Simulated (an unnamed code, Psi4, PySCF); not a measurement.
System: disilene, Si2H4 (charge 0, singlet). SMILES: [SiH2]=[SiH2]
Geometry: optimised at B3LYP-D3(BJ)/def2-TZVP (unnamed code).

Wanted: atomisation energy, in kcal/mol. Terms: no spin-orbit coupling; UHF or UKS for open shells; non-relativistic; 6-31G* and kin with 6d, 5d where marked; frozen cores in correlated levels; no dispersion term unless named; atomisation electronic, to ground-state atoms; 6-311+G** with 5d, 6d on Na to Ar in the unnamed code. Ab initio and DFT rows: single points at B3LYP-D3(BJ) geometries (unnamed code). The Hartree-Fock reference of [SiH2]=[SiH2] (Si2H4) is unstable towards a lower, spin-broken solution.

| level | program | atomisation energy (kcal/mol) |
|---|---|---|
| HF/STO-3G | unnamed code | 379.8 |
| BLYP/6-31G* | unnamed code | 359.4 |
| B3LYP/STO-3G | unnamed code | 516.8 |
| B3LYP/3-21G | unnamed code | 346.7 |
| B3LYP/6-31+G* | unnamed code | 363.7 |
| B3LYP/6-31G** | unnamed code | 366.5 |
| B3LYP/def2-SVP | unnamed code | 365.8 |
| B3LYP/cc-pVDZ | unnamed code | 359.5 |
| PBE0/6-311+G** | unnamed code | 359.8 |
| M06-2X/6-31G* (5d) | PySCF | 363.7 |
| wB97X-D/6-31G* | Psi4 | 366.0 |
| wB97X-D/6-311+G** | Psi4 | 365.6 |
| MP2/6-31G* | unnamed code | 315.1 |
| r2SCAN-D4/def2-TZVPD | unnamed code + dftd4 | 373.0 |
| M06-2X/def2-TZVPD | PySCF | 367.8 |
| B2PLYP-D3(BJ)/def2-TZVPD | unnamed code + dftd3 | 366.9 |

No value to compare with is used here. The 13 habitual levels span 315.1 (MP2/6-31G*) to 516.8 kcal/mol (B3LYP/STO-3G); M06-2X/def2-TZVPD gives 367.8.

The levels are drawn from those run, B3LYP/6-31G* more often than the rest, none by its result; runs whose electronic state is in doubt are left out.
